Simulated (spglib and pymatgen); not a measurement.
# Er$_{2}$Al$_{3}$Co in P6₃/mmc

Space group P6₃/mmc (No. 194); a = b = 5.4284 Å, c = 8.5603 Å, α = β = 90.00°, γ = 120.00°

```json
[
 {"atom": "Er", "site": "4f", "symmetry": "3m.", "x": "0.3333", "y": "0.6667", "z": "0.0585"},
 {"atom": "Al", "site": "6h", "symmetry": "mm2", "x": "0.3263", "y": "0.1631", "z": "0.2500"},
 {"atom": "Co", "site": "2a", "symmetry": "-3m.", "x": "0.0000", "y": "0.0000", "z": "0.0000"}
]
```

Task: Decompose the zone-centre vibrations into irreducible representations and say which are IR or Raman active.

Result: Point group 6/mmm, 12 atoms in the primitive cell, 36 modes. Γ = 2A1g + A2g + 2B1g + 2E1g + 3E2g + 3A2u + B1u + 3B2u + 4E1u + 3E2u. Acoustic: A2u + E1u. IR active: 2A2u + 3E1u. Raman active: 2A1g + 2E1g + 3E2g. Silent: A2g + 2B1g + B1u + 3B2u + 3E2u. (Labels as in phonopy's character tables, standard setting.)

Coordinates from mp-567849 of the Materials Project (computed, not measured). (spglib and pymatgen; tolerance 0.01 Å.)
